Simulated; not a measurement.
# What SiSn2 (model cell, started as antifluorite) distorts into

Aim: this structure of SiSn2 (model cell, started as antifluorite) is to be tested for unstable modes, and one is followed downhill.

Calculated with an electronic-structure code; DFT PBE, scalar-relativistic, plane waves, PAW.

The structure was built from a prototype and need not be the compound's stable phase.

### Step 1. The structure

Symmetry: Fm-3m, No. 225, cubic system. Conventional cell: a = 6.822 Å, b = 6.822 Å, c = 6.822 Å, α = 90.00°, β = 90.00°, γ = 90.00°. Nearest to Si lie 8 Sn at 2.95 Å. Nearest to Sn lie 4 Si at 2.95 Å. Farther neighbours are not listed.

### Step 2. The dispersion

The cell comes from relaxations at this level that are not shown. Stability and thermal properties need the whole zone. Linear response on a 4×4×4 q mesh gives force constants as far as a supercell of that size would.

Input file input.yaml:

```yaml
crystal:
  lattice:
    - [0.0, 3.4108900824, 3.4108900824]
    - [3.4108900824, 0.0, 3.4108900824]
    - [3.4108900824, 3.4108900824, 0.0]
  atoms:
    - { symbol: Si, position: [0.0, 0.0, 0.0] }
    - { symbol: Sn, position: [0.25, 0.25, 0.25] }
    - { symbol: Sn, position: [0.75, 0.75, 0.75] }
kpoints:
  mp_grid: { grid: [12, 12, 12] }
hamiltonian:
  xc: pbe
scf:
  occupations: { method: methfessel_paxton, width: 0.2 }
output:
  eigenvalues: true
phonons:
  method: dfpt
  qmesh: [4, 4, 4]
  temperatures: { t_max: 1000, t_step: 50 }
  qpath:
    path:
      - [[0.0, 0.0, 0.0], [0.5, 0.0, 0.5], [0.625, 0.25, 0.625]]
      - [[0.375, 0.375, 0.75], [0.0, 0.0, 0.0], [0.5, 0.5, 0.5], [0.5, 0.25, 0.75], [0.5, 0.0, 0.5]]
    npoints: 10
```

Run with:

```bash
dft run input.yaml --threads 4 --pin off --max-ram 7168MiB --backend cpu --events-out ev --progress --plain --runs-dir out
```

Numbers of over 12 decimals in the logs are rounded to 6 here.

Log:

```text
Warning: phonons: the dynamical matrix that this run interpolates holds no multipole term above the dipole-dipole one, and a site of this crystal is no centre of inversion, so its interpolated transverse optical and acoustic branches and sound speeds can stay off near Gamma, and the density of states and the thermodynamics with them. What a run solves at a wave vector of phonons.qpoints, Gamma apart, where the deck admits one, is free of this, and under fd what a larger phonons.supercell samples
Engine: dft, aarch64-unknown-linux-gnu
Pseudopotentials: kind: paw
Pseudopotential: Si, paw, valence charge 4, recommended cutoff 420 eV (normal), Si.paw
Pseudopotential: Sn, paw, valence charge 14, recommended cutoff 420 eV (normal), Sn.paw
Functional definition: PBE
  parameter kappa = 0.804
  parameter beta = 0.066725
  exchange = pbe_x(kappa = kappa, mu = beta*pi^2/3)
  correlation = pbe_c(beta = beta)
Crystal: 3 atoms, lattice volume = 79.366 Å³
Basis set: ecut = 420 eV, 1471 PW (Γ), exchange–correlation on 72×72×72 points (8 copies of the dense FFT grid, shifted against one another)
Bands: 20, of which v1, the nominal top of the filled ones, is band 16 counted from 1 (15 counted from 0)
Symmetry: 48 space group operations
k-points: 72 of 1728
Non-local potential: Si, projectors of the file, l = 0: 2, l = 1: 2, l = 2: 2
Non-local potential: Sn, projectors of the file, l = 0: 2, l = 1: 2, l = 2: 2, l = 3: 2
PAW form: soft (Blöchl's): semilocal exchange-correlation on the pseudo side does not see the compensation charge
PAW one-centre angular grid: Si, 110 points (default); XC on 64 Gauss nodes
PAW one-centre angular grid: Sn, 590 points (default); XC on 64 Gauss nodes
Initial density: superposition of atomic densities (neutral atoms: chi_scale 0, normalization atom), corrected by the library's trained network
Initial wavefunctions: pseudopotential atomic-orbital guess
Functional: x = pbe(κ = 0.804, μ = 0.219515), c = pbe(β = 0.066725)
SCF iter   1: F=—  HF=-12683.322483 eV  |F-HF|=—  |Δ(HF+E_count)|=         —  Δρ=1.32e-3  dr2=1.28e-3  ethr=1.77e-3  ⟨swp⟩=5.5  Hψ=6904  notcnv=0
preconditioner: auto → LDOS  [metal: Δε(μ)=0.004 eV  Ē_g=17.560 eV  σ=0.200 eV  W_gap=0.02  n_scr=14 (ndim 8)  ℏωp=23.6 eV  f_vac=0.014  D(μ)=1.33/eV (n_scr^D=8)  β→1.0]
SCF iter   2: F=—  HF=-12683.322086 eV  |F-HF|=—  |Δ(HF+E_count)|=   3.97e-4  S|Δr|=    0.00e0  Δρ=1.03e-3  dr2=5.85e-4  ethr=4.01e-6  ⟨swp⟩=2.1  Hψ=3209  notcnv=0
SCF iter   3: F=—  HF=-12683.321685 eV  |F-HF|=—  |Δ(HF+E_count)|=   4.01e-4  S|Δr|=    0.00e0  Δρ=1.20e-4  dr2=1.07e-5  ethr=1.83e-6  ⟨swp⟩=2.0  Hψ=2606  notcnv=0
SCF iter   4: F=—  HF=-12683.321697 eV  |F-HF|=—  |Δ(HF+E_count)|=   1.22e-5  S|Δr|=    0.00e0  Δρ=5.84e-5  dr2=1.83e-6  ethr=3.34e-8  ⟨swp⟩=2.0  Hψ=2618  notcnv=0
SCF iter   5: F=—  HF=-12683.321696 eV  |F-HF|=—  |Δ(HF+E_count)|=   1.02e-6  S|Δr|=    0.00e0  Δρ=3.07e-6  dr2=7.82e-9  ethr=5.70e-9  ⟨swp⟩=2.0  Hψ=2605  notcnv=0
SCF iter   6: F=—  HF=-12683.321696 eV  |F-HF|=—  |Δ(HF+E_count)|=   7.42e-9  S|Δr|=    0.00e0  Δρ=8.54e-7  dr2=5.84e-10  ethr=2.44e-11  ⟨swp⟩=2.1  Hψ=2638  notcnv=0
SCF iter   7: F=—  HF=-12683.321696 eV  |F-HF|=—  |Δ(HF+E_count)|=  1.20e-10  S|Δr|=    0.00e0  Δρ=1.73e-7  dr2=1.93e-11  ethr=1.82e-12  ⟨swp⟩=2.0  Hψ=2608  notcnv=0
SCF iter   8: F=-12683.321696 eV  HF=-12683.321696 eV  |F-HF|=1.09e-11  |Δ(HF+E_count)|=  7.28e-12  S|Δr|=    0.00e0  Δρ=1.25e-8  dr2=1.12e-13  ethr=1.00e-12  ⟨swp⟩=6.0  Hψ=6827  notcnv=0
SCF 1 converged in 8 iterations: F = -12683.321696 eV  dr2 = 1.12e-13
  greatest PAW one-centre occupation: 0.991 electrons in one spin orbital (limit 2), on the Sn atom at site 2 (counted from 0), in its partial waves of l = 2
Initial density: read from a saved state, or passed on in memory by an earlier SCF of this step, an earlier step, the calling program or the single point that the run made first
iter 1 solved again at ethr=3.85e-7 eV; its pass at ethr=3.10e-3 eV (dr2=1.23e-4 eV) is discarded
SCF iter   1: F=—  HF=-12683.321696 eV  |F-HF|=—  |Δ(HF+E_count)|=         —  Δρ=2.10e-6  dr2=3.20e-9  ethr=3.85e-7  ⟨swp⟩=3.0  Hψ=10594  notcnv=0
eigensolver tolerance schedule: the retry pair's looser diagonalisation over-reported the residual by 38575.84 of it (diagonalisation noise at an unbounded share of the residual, at the tolerance the schedule requests for it); recorded, not acted on — ethr = c·dr2/N_el stays at c = 1.0e-1
preconditioner: auto → LDOS  [metal: Δε(μ)=0.006 eV  Ē_g=17.551 eV  σ=0.200 eV  W_gap=0.02  n_scr=14 (ndim 8)  ℏωp=23.6 eV  f_vac=0.013  D(μ)=1.33/eV (n_scr^D=8)  β→1.0]
SCF iter   2: F=—  HF=-12683.321696 eV  |F-HF|=—  |Δ(HF+E_count)|=   1.22e-7  S|Δr|=    0.00e0  Δρ=2.79e-6  dr2=4.52e-9  ethr=9.99e-12  ⟨swp⟩=3.9  Hψ=3994  notcnv=0
SCF iter   3: F=—  HF=-12683.321696 eV  |F-HF|=—  |Δ(HF+E_count)|=   2.07e-9  S|Δr|=    0.00e0  Δρ=1.07e-6  dr2=1.02e-9  ethr=9.99e-12  ⟨swp⟩=2.1  Hψ=2305  notcnv=0
SCF iter   4: F=—  HF=-12683.321696 eV  |F-HF|=—  |Δ(HF+E_count)|=  1.69e-10  S|Δr|=    0.00e0  Δρ=8.32e-7  dr2=5.06e-10  ethr=3.19e-12  ⟨swp⟩=1.0  Hψ=1440  notcnv=0
SCF iter   5: F=—  HF=-12683.321696 eV  |F-HF|=—  |Δ(HF+E_count)|=  1.27e-10  S|Δr|=    0.00e0  Δρ=5.31e-7  dr2=2.05e-10  ethr=1.58e-12  ⟨swp⟩=1.1  Hψ=1444  notcnv=0
SCF iter   6: F=—  HF=-12683.321696 eV  |F-HF|=—  |Δ(HF+E_count)|=  5.28e-11  S|Δr|=    0.00e0  Δρ=3.33e-7  dr2=8.09e-11  ethr=1.00e-12  ⟨swp⟩=1.0  Hψ=1440  notcnv=0
SCF iter   7: F=-12683.321696 eV  HF=-12683.321696 eV  |F-HF|=7.28e-12  |Δ(HF+E_count)|=  2.73e-11  S|Δr|=    0.00e0  Δρ=1.05e-7  dr2=7.71e-12  ethr=1.00e-12  ⟨swp⟩=2.0  Hψ=3512  notcnv=0
SCF 2 converged in 7 iterations: F = -12683.321696 eV  dr2 = 7.71e-12
phonons: the bands overlap, so this run is a metal and interpolates without the dipole-dipole term. If the crystal is really an insulator or semiconductor, its LO-TO splitting is missing
NSCF: frozen V_eff on 72 k-points
NSCF: frozen V_eff on 163 k-points
DFPT response loops at q = (0, 0, 0) (fractional): preconditioner auto → Kerker (q_TF=auto, 2.345 Å⁻¹) (partly filled bands, converged f_vac=0.013); β = 1.00, the filter's whole step (`scf.mixing.beta` (0.50) is not read by the response loops under this deck's `scf.mixing.preconditioner`; to damp them name `kerker` or `kerker_dos`, under which they read `scf.mixing.beta`, and type it under 1.00, their step now; both keys bind the ground state too); Broyden in place of MSR1
NSCF: frozen V_eff on 1872 k-points
DFPT response loops at q = (0, 0, 0.25) (fractional): mixed as the last ones told, above
NSCF: frozen V_eff on 952 k-points
DFPT response loops at q = (0, 0, -0.5) (fractional): mixed as the last ones told, above
NSCF: frozen V_eff on 1020 k-points
DFPT response loops at q = (0, 0.25, 0.25) (fractional): mixed as the last ones told, above
NSCF: frozen V_eff on 3456 k-points
DFPT response loops at q = (0, 0.25, -0.5) (fractional): mixed as the last ones told, above
phonons.qmesh, q = [0.0000, 0.2500, -0.5000]: its response loops start from zero, take more passes and end by a threshold: the memory limit or budget leaves too little room for the subspace of the ground state's own states beside the solves, or none could be made (phonons.method)
NSCF: frozen V_eff on 1872 k-points
DFPT response loops at q = (0, 0.25, -0.25) (fractional): mixed as the last ones told, above
NSCF: frozen V_eff on 560 k-points
DFPT response loops at q = (0, -0.5, -0.5) (fractional): mixed as the last ones told, above
NSCF: frozen V_eff on 1020 k-points
DFPT response loops at q = (0.25, -0.5, -0.25) (fractional): mixed as the last ones told, above
SCF converged after 8 iterations
Stability not checked: this state was not tested for a lower state beside it, because cold or Methfessel-Paxton smearing, or corrected tetrahedra, fill the levels in a way that the test cannot read (fill_not_monotonic; see scf.lower_state_search)
Free energy (F): -12683.321696 eV
Harris-Foulkes:  -12683.321696 eV  (|F-HF|=1.09e-11)
Internal energy: -12683.322575 eV  (E = F + TS)
E sigma→0 (E₀):  -12683.321916 eV
Entropy (-TS):   0.000879 eV (0.293 meV/atom)
Fermi energy:    8.863261 eV
--- Per-component energies (eV) ---
  E_band       = -201.283964
  E_kinetic    = 409.920971
  E_local      = -2048.465717  (includes V_loc(G=0)·N_el)
  E_nonlocal   = -39.238920
  E_hartree    = 1211.513438
  E_xc         = -820.098160
  E_vxc        = -238.165277  (∫ρ·V_xc dr)
  E_paw        = -8782.229640  (= ΣΔE_a)
  E_vpaw       = -708.361908  (= ΣTr[D̂ρ^β])
  E_aug_tail   = 0.000007  (compensation charges beyond the density's cutoff)
  E_ewald      = -2614.724555
  E_smearing   = 0.000879  (= −TS)
  E_closure    = 0.000000  (closes the sum)
  Σ components = -12683.321696   (vs F -12683.321696, Δ=0.00e0)
--- Band table (eV; the first three rows and the last of 72) ---
  k-point 0: bands = [... 12 lower, 6.3502, 7.7363, 7.7363, 7.7363, 7.8516, 7.8516, 7.8516, 12.6910]
  k-point 1: bands = [... 12 lower, 5.9388, 7.3947, 7.3947, 7.5269, 8.2172, 8.2172, 8.9501, 12.3745]
  k-point 2: bands = [... 12 lower, 5.4035, 7.0666, 7.0666, 7.9692, 8.5716, 8.5716, 10.2376, 12.0324]
  k-point 71: bands = [... 12 lower, 1.3005, 4.3697, 8.1911, 8.1911, 9.6103, 10.8027, 13.3382, 14.0202]
--- Phonons (Γ-DFPT): 2 representative perturbations + reference (Σ response iterations 6) ---
  ASR residual: 8.848e-6 → 0.000e0 eV/Å²; symmetrization residual: 1.869e-6 eV/Å²
  ASR residual per site (eV/Å²): 1.45e-6 8.85e-6 8.85e-6
  Γ frequencies (cm⁻¹): 0.00 0.00 0.00 96.84 96.84 96.84 178.01 178.01 178.01
--- Phonons (arbitrary-q DFPT): 8 irreducible q on the 4×4×4 mesh ---
  q = [0.0000, 0.0000, 0.0000] (star 1, of the zone-centre solve; hermiticity 1.28e-6, symmetrization 2.64e-12): -0.00 0.00 0.00 96.84 96.84 96.84 178.01 178.01 178.01
  q = [0.0000, 0.0000, 0.2500] (star 8, 2 solved perturbations on 936 of 1728 k-point pairs; hermiticity 2.74e-6, symmetrization 8.20e-12): 21.05 21.05 58.08 74.96 89.16 89.16 167.46 167.46 170.13
  q = [0.0000, 0.0000, -0.5000] (star 4, 2 solved perturbations on 476 of 1728 k-point pairs; hermiticity 2.46e-6, symmetrization 2.16e-12): 34.21 34.21 54.27 79.76 79.76 85.31 151.91 157.90 157.90
  q = [0.0000, 0.2500, 0.2500] (star 6, 4 solved perturbations in 1608 linear systems a pass and spin channel, the states on 510 of 1728 k-point pairs; hermiticity 2.69e-6, symmetrization 1.78e-12): -10.76 -10.76 71.52 78.79 78.79 80.61 155.56 155.56 157.65
  q = [0.0000, 0.2500, -0.5000] (star 24, 4 solved perturbations in 5328 linear systems a pass and spin channel, the states on 1728 of 1728 k-point pairs; hermiticity 4.95e-6, symmetrization 1.08e-11): 18.72 33.96 48.84 66.19 69.18 88.19 155.63 163.16 168.09
  q = [0.0000, 0.2500, -0.2500] (star 12, 4 solved perturbations in 2892 linear systems a pass and spin channel, the states on 936 of 1728 k-point pairs; hermiticity 3.02e-6, symmetrization 4.52e-12): -17.64 25.54 53.91 67.98 81.60 85.68 156.31 165.44 170.78
  q = [0.0000, -0.5000, -0.5000] (star 3, 4 solved perturbations in 886 linear systems a pass and spin channel, the states on 280 of 1728 k-point pairs; hermiticity 3.34e-6, symmetrization 5.47e-13): 50.46 53.62 53.62 54.43 54.43 94.43 153.94 153.94 160.37
  q = [0.2500, -0.5000, -0.2500] (star 6, 4 solved perturbations in 1544 linear systems a pass and spin channel, the states on 510 of 1728 k-point pairs; hermiticity 3.22e-6, symmetrization 7.10e-12): 30.15 40.79 44.61 44.61 54.37 94.77 159.18 162.45 162.45
  sum rule: each row above includes the acoustic sum rule's correction from the zone centre's row sums; it moved no ω² by more than (0.14 cm⁻¹)²
  mesh force constants: q→R imaginary residual 4.70e-18; ASR residual 8.848e-6 → 0.000e0 eV/Å²; symmetrization residual 3.109e-15 eV/Å²
  interpolated dispersion: 62 rows × 9 modes
  density of states and harmonic sums: on the 16×16×16 q-mesh, interpolated from the force constants of a 4×4×4 supercell (no non-analytic term)
  largest difference from the sums on the solved wave vectors: F 9.75e-2 eV, S 1.19e-4 and C_V 2.17e-5 eV/K
  zero-point energy: 0.050551 eV/cell   skipped modes (ω ≤ 0): 31, of them read as no rigid motion or as one in doubt: 28 (1.729e-1 modes/cell left out, lowest -17.64 cm⁻¹)   left out of the sums: 1.93e-2 of the cell's modes: C_V's classical limit lies that fraction below 3 k_B per atom; for a crystal, a wire or a layer, F and S can be off by more, and a phonons.interpolated_qmesh denser along its periods is the remedy for the sampling
```

Elapsed: 15 min, on 4 threads of Arm Neoverse V2, shared host; peak memory 5.2 GiB.

The column dr2 measures how far the density is from self-consistency, as an energy; F and HF (Harris–Foulkes) agree once it is small.

This step gave:

* volume per atom: 26.46 Å³
* gap on the k-mesh: 0 eV
* sum-rule residual before enforcement: 8.85e-6 eV/Å²
* lowest frequency on the path: -17.37 cm⁻¹
* point group: m-3m
* highest frequency on the path or at a solved wavevector: 178.0 cm⁻¹
* highest optical mode at the zone centre (no LO-TO term): 178.0 cm⁻¹
* lowest optical zone-centre mode: 96.84 cm⁻¹
* lowest mode on the q mesh (acoustic modes at Γ apart): -17.64 cm⁻¹

Frequencies (cm⁻¹) solved at each irreducible wavevector; negative means imaginary. Frequencies by wavevector, by row:

```
q in reciprocal lattice units  star  mode 1  mode 2  mode 3  mode 4  mode 5  mode 6  mode 7  mode 8  mode 9
                        0 0 0     1       0       0       0    96.8    96.8    96.8     178     178     178
                     0 0 0.25     8    21.1    21.1    58.1      75    89.2    89.2   167.5   167.5   170.1
                     0 0 -0.5     4    34.2    34.2    54.3    79.8    79.8    85.3   151.9   157.9   157.9
                  0 0.25 0.25     6   -10.8   -10.8    71.5    78.8    78.8    80.6   155.6   155.6   157.7
                  0 0.25 -0.5    24    18.7      34    48.8    66.2    69.2    88.2   155.6   163.2   168.1
                 0 0.25 -0.25    12   -17.6    25.5    53.9      68    81.6    85.7   156.3   165.4   170.8
                  0 -0.5 -0.5     3    50.5    53.6    53.6    54.4    54.4    94.4   153.9   153.9   160.4
              0.25 -0.5 -0.25     6    30.1    40.8    44.6    44.6    54.4    94.8   159.2   162.4   162.4
```

Interpolated from a 4×4×4 q mesh. Phonon branches along the path, in cm⁻¹:

```csv
point,branch 1,branch 2,branch 3,branch 4,branch 5,branch 6,branch 7,branch 8,branch 9
Γ,0,0,0,97,97,97,178,178,178
halfway,-11,-11,72,79,79,81,156,156,158
X,50,54,54,54,54,94,154,154,160
halfway,45,51,52,52,57,93,157,159,160
U,31,44,47,47,64,93,162,162,164
jump to K,31,44,47,47,64,93,162,162,164
halfway,-12,25,68,70,78,89,161,165,170
Γ,0,0,0,97,97,97,178,178,178
halfway,21,21,58,75,89,89,168,168,170
L,34,34,54,80,80,85,152,158,158
halfway,21,31,46,64,71,91,158,165,166
W,30,41,45,45,54,95,159,162,162
halfway,45,45,50,50,55,93,158,159,162
X,50,54,54,54,54,94,154,154,160
```

The phonon branches as a text plot (rows in cm⁻¹):

```
    174 |****                **** ***********
    166 |   ***         ************       ****     **********
    158 |    *************  *****              ******************
    150 |       **                               **
    141 |
    133 |
    125 |
    117 |
    109 |
    101 |**                          ***
     93 | ***     ***********   ******  *****        ************
     84 |    *** *           *** ***      ** ********
     76 |      **           ******          * ** *****
     68 |      * ***       * ** *            *       ****
     60 |    **  ****  **** *  * *          ****      ** *
     52 |   *       *****  * **   **       *    ******  * *******
     44 |           *  ******             *           *********
     36 |  *      **     * *        *           ******      *
     27 |                 * ******       *    **   ** ******
     19 | *      *         *      ****    ****       ***
     11 |                         ****  **
      3 |****                        ****
     -5 |    ** *                *
    -13 |      *            *****
         Γ           X  U|K            Γ         L        W     X
```

Symmetry leaves 8 wavevectors to solve. The lowest mode among them, the acoustic zeros apart, lies at q = (0, 0.25, -0.25) and is imaginary, 17.6i cm⁻¹, so the energy falls along it.

### Step 3. The mode frozen in, largest atomic shift 0 Å

The mode followed lies at q = (0, 0.25, -0.25) with frequency 17.6i cm⁻¹, the softest among the wavevectors solved. At small amplitude the distorted cell has space group no. 62 by a symmetry search on the positions. The undistorted cell that holds it gives the zero of energy on the same k mesh.

System of this step: SiSn2 (model cell, started as antifluorite). The structure is cubic, space group Fm-3m (No. 225). The conventional cell has a = 6.822 Å, b = 6.822 Å, c = 6.822 Å, α = 90.00°, β = 90.00°, γ = 90.00°. Si has 8 Sn at 2.95 Å nearest. Sn has 4 Si at 2.95 Å nearest. Farther neighbours are not listed.

Input file input.yaml:

```yaml
crystal:
  lattice:
    - [0.0, 3.4108900824, 3.4108900824]
    - [-6.8217801649, 0.0, 0.0]
    - [0.0, -6.8217801649, 6.8217801649]
  atoms:
    - { symbol: Si, position: [0.0, 0.0, 0.0] }
    - { symbol: Si, position: [0.0, 0.0, 0.5] }
    - { symbol: Si, position: [0.5, 0.5, 0.25] }
    - { symbol: Si, position: [0.5, 0.5, 0.75] }
    - { symbol: Sn, position: [0.5, 0.75, 0.0] }
    - { symbol: Sn, position: [0.5, 0.75, 0.5] }
    - { symbol: Sn, position: [0.0, 0.25, 0.25] }
    - { symbol: Sn, position: [0.0, 0.25, 0.75] }
    - { symbol: Sn, position: [0.5, 0.25, 0.0] }
    - { symbol: Sn, position: [0.5, 0.25, 0.5] }
    - { symbol: Sn, position: [0.0, 0.75, 0.25] }
    - { symbol: Sn, position: [0.0, 0.75, 0.75] }
kpoints:
  mp_grid: { grid: [8, 6, 4] }
hamiltonian:
  xc: pbe
scf:
  occupations: { method: methfessel_paxton, width: 0.2 }
output:
  forces: true
  stress: true
  eigenvalues: true
```

Log:

```text
[...]
Crystal: 12 atoms, lattice volume = 317.463 Å³
Basis set: ecut = 420 eV, 6151 PW (Γ), exchange–correlation on 72×96×144 points (8 copies of the dense FFT grid, shifted against one another)
Bands: 77, of which v1, the nominal top of the filled ones, is band 64 counted from 1 (63 counted from 0)
Symmetry: 32 space group operations
[...]
k-points: 60 of 192
[...]
k-point 0: bands = [... 60 lower, 7.7408, 7.7408, 7.8511, 7.8511, 7.8550, 8.4697, 8.4697, 9.5328, ... 9 higher]
  k-point 1: bands = [... 60 lower, 7.7599, 7.8304, 7.8571, 8.0823, 8.7676, 8.9344, 8.9622, 9.3063, ... 9 higher]
  k-point 2: bands = [... 60 lower, 7.4554, 7.4554, 8.2028, 8.2028, 9.2837, 9.2837, 10.0279, 10.0279, ... 9 higher]
  k-point 59: bands = [... 60 lower, 7.9424, 7.9424, 7.9424, 7.9424, 10.3850, 10.3850, 10.3850, 10.3850, ... 9 higher]
[key lines of the parts left out:]
SCF converged after 6 iterations
Free energy (F): -50733.295201 eV
Fermi energy:    8.902451 eV
P = ⅓ Tr σ = -0.0409 GPa (-0.409 kbar)
```

It took 15 s on 4 threads; peak memory 1.5 GiB.

This step gave:

```yaml
pressure: -0.04086 GPa
energy_from_the_undistorted_cell: 0 meV/atom
```

The run ends at a pressure of -0.04 GPa.

(Continued in part 2 of 2.)

[Logs are printed without paths, hosts, clocks, repeated set-up lines and the standing remarks that a program may print on its own settings, such as how far it seeks lower states.]

[Hosts, paths, dates, database ids (printed as entryN), source tags and the programs' standing remarks are cut or masked in the printed files.]
